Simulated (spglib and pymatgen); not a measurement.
**Co2B4Mo: a form to analyse**

Space group Immm (No. 71); a = 3.0145 Å, b = 3.0428 Å, c = 12.3807 Å, α = β = γ = 90.00°

```tsv
atom	site	symmetry	x	y	z
Co	4i	mm2	0.0000	0.0000	0.1856
B	4j	mm2	0.0000	0.5000	0.0749
B	4i	mm2	0.0000	0.0000	0.3477
Mo	2b	mmm	0.5000	0.0000	0.0000
```

**Question.** List the spots of the zero-order Laue zone for the beam along [011].

**Answer.** one of each Friedel pair, out to 0.74 1/Å (kinematic intensities, thin crystal, no double diffraction; above 0.5 % of the strongest):

| hkl | g (1/Å) | d (Å) | I (%) |
|---|---|---|---|
| 0 1 -1 | 0.338 | 2.955 | 18 |
| 200 | 0.663 | 1.507 | 100 |
| 2 1 -1 | 0.745 | 1.343 | 6.9 |
| 2 -1 1 | 0.745 | 1.343 | 6.9 |

The structure is the DFT-relaxed one (GGA, GGA+U or r2SCAN) of Materials Project entry mp-10055. Analysis: spglib and pymatgen, 0.01 Å.
